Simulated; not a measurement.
We look at the energy of one form of K3Ag over another. The value is E(A) − E(B), in meV per atom.

A: K3Ag (Cu3Au type, Pm-3m), 4 atoms in the cell; this is a cell from a database of computed structures that this text hasn't matched to a measured one, k-point mesh 8×8×8 on the run's own vectors.
```xyz
4
Lattice="5.7778 0.0000 0.0000 0.0000 5.7778 0.0000 0.0000 0.0000 5.7778" Properties=species:S:1:pos:R:3 pbc="T T T"
K      2.8889     0.0000     0.0000
K      0.0000     2.8889     0.0000
K      0.0000     0.0000     2.8889
Ag     2.8889     2.8889     2.8889
```

B: K3Ag (Fm-3m), 4 atoms in the cell, strained: lattice held at the given values; this is a structure built by hand that this text hasn't matched to a measured one, k-point mesh 9×9×9 on the run's own vectors.
```xyz
4
Lattice="6.5642 0.0000 0.0000 3.2821 5.6848 0.0000 3.2821 1.8949 5.3596" Properties=species:S:1:pos:R:3 pbc="T T T"
K      9.8463     5.6848     4.0197
K      3.2821     1.8949     1.3399
K      6.5642     3.7898     2.6798
Ag     0.0000     0.0000     0.0000
```

Plane-wave PAW calculations with the program, its default PAW set, cutoff 420 eV, 500 eV for r2SCAN. The structures are at rest with PBE, within the held lattices; other levels are single points on them. Neutral cells; Fermi-Dirac smearing of at most 0.10 eV in the solids, energies taken to zero width. The lattices are those relaxed with PBE or held as stated, so at other levels the solids can be strained, which adds to the spread. A dispersion term (D3(BJ), or D4 for r2SCAN) was computed beside these levels and is taken off wherever the name lacks it. No zero-point or thermal terms.

Task: Predict the value from r2SCAN.

Result: -13 meV/atom for A less B, so K3Ag (Cu3Au type, Pm-3m) (A) lies lower.

Task: List the value at the remaining levels and say how far they part.

Result: 
```tsv
Method	value (meV/atom)	less r2SCAN
PBE	-9	4
```

The levels span only 4 meV/atom, too little to tell them apart.
